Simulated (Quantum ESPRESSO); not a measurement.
A computed O K-edge spectrum of one site in a crystal of Ca, Cu and O, with its zero at a photon energy of about 524.6 eV (raw 533.5 eV, less 8.9 eV of added terms; PBEsol puts this hole about 2 eV below PBE, itself good to a few eV). Method: Quantum ESPRESSO XSpectra, PBEsol, excited-electron core hole (neutral cell) in a small cell, dipole transitions, broadening that rises with energy.

Energy from the energy zero of the input (xe0, at the border of filled and empty states); intensity scaled to a mean of 1 over the first 20 eV:

| E (eV) | intensity |
| --- | --- |
| -2.0 | 0.04 |
| -1.0 | 0.07 |
| 0.0 | 0.39 |
| 1.0 | 0.82 |
| 2.0 | 0.68 |
| 3.0 | 0.12 |
| 4.0 | 0.10 |
| 5.0 | 0.23 |
| 6.0 | 0.90 |
| 7.0 | 1.44 |
| 8.0 | 0.78 |
| 9.0 | 0.81 |
| 10.0 | 1.18 |
| 11.0 | 1.47 |
| 12.0 | 1.62 |
| 13.0 | 1.77 |
| 14.0 | 1.79 |
| 15.0 | 1.64 |
| 16.0 | 1.29 |
| 17.0 | 1.04 |
| 18.0 | 0.90 |
| 19.0 | 0.82 |
| 20.0 | 0.81 |
| 21.0 | 0.84 |
| 22.0 | 0.88 |
| 23.0 | 0.87 |
| 24.0 | 0.82 |
| 25.0 | 0.76 |
| 26.0 | 0.70 |
| 27.0 | 0.65 |
| 28.0 | 0.62 |
| 29.0 | 0.61 |
| 30.0 | 0.61 |
| 31.0 | 0.62 |
| 32.0 | 0.62 |

Question: What surroundings does the absorber have?

A K edge sees empty p states; the first features are O p mixed into the empty d states of the Cu neighbours, and the broad ones above probably into the cations' higher empty bands. It is atom 5 of CaCuO3 (Pm-3m), with 2 Cu at 1.90 Å (linear, site symmetry 4/mmm). Its main maxima below 24 eV lie at 1.5 eV (0.95), 6.8 eV (1.48), 13.8 eV (1.79) and 22.4 eV (0.88). A near-edge spectrum doesn't fix the structure by itself; it is matched against candidates. The unit cell's mesh shows no gap over 0.35 eV. That is right for a metallic compound; for a small-gap or correlated insulator it would be the fault of the functional or of the assumed magnetic order, and the hole would be screened too well. The starting moments shrank to 0.00 μB or less, so this is hardly a magnetic state. The holes are only 5.4 Å apart, so the shape is probably not converged with cell size; no larger cell was run here. The structure is a computed Materials Project entry and may be a hypothetical form.

Measured cost of this study's runs, whether or not they are used above (CaCuO3, 10 atoms, cutoff 50 Ry), on shared hosts:

| program | run | level | k-mesh | core hole | hardware | wall time |
| --- | --- | --- | --- | --- | --- | --- |
| Quantum ESPRESSO's pw.x | SCF | PBEsol, spin-polarised | 6×6×6 | – | 4 MPI ranks of AMD EPYC 9R45 (Zen 5) | 1.7 min |
| Quantum ESPRESSO's pw.x | SCF | PBEsol, spin-polarised | 6×6×6 | XCH | 4 MPI ranks of AMD EPYC 9R45 (Zen 5) | 97 s |
| Quantum ESPRESSO's xspectra.x | a stored spectrum broadened anew | PBEsol | 7×7×7 | XCH | 1 thread of AMD EPYC 9R45 (Zen 5) | 10 s |

Each time is that of one step. Some steps read the files of earlier runs, which need not all be listed here.

[Hosts, paths, dates, database ids (printed as entryN), source tags and the programs' standing remarks are cut or masked in the printed files.]

[Lists of maxima count a maximum above −3 eV only where it reaches 4 % of the highest in the window and stands out from its surroundings by 2 % of it (1.5 % where it reaches 55 %); shoulders and weaker maxima are passed over, and of the rest the first, up to two pre-edge ones and the few strongest are named.]

[This study's Quantum ESPRESSO runs used version 7.5.]
